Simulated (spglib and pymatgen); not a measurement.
Space group I-43d (No. 220); a = 10.701 Å, b = 10.701 Å, c = 10.701 Å, α = 90.00°, β = 90.00°, γ = 90.00°

```json
[
 {"atom": "Li", "site": "48e", "symmetry": "1", "x": "0.0960", "y": "0.1304", "z": "0.2899"},
 {"atom": "Li", "site": "12b", "symmetry": "-4..", "x": "0.1250", "y": "0.5000", "z": "0.2500"},
 {"atom": "Au", "site": "16c", "symmetry": ".3.", "x": "0.0451", "y": "0.0451", "z": "0.0451"}
]
```

Problem. Do the factor-group analysis of the Γ-point phonons.

Solution. Point group -43m, 38 atoms in the primitive cell, 114 modes. Γ = 4A1 + 5A2 + 9E + 14T1 + 15T2. Acoustic: T2. IR active: 14T2. Raman active: 4A1 + 9E + 14T2. Silent: 5A2 + 14T1. (Labels as in phonopy's character tables, standard setting.)

Structure: Materials Project mp-567395, relaxed with DFT. (spglib and pymatgen; tolerance 0.01 Å.)
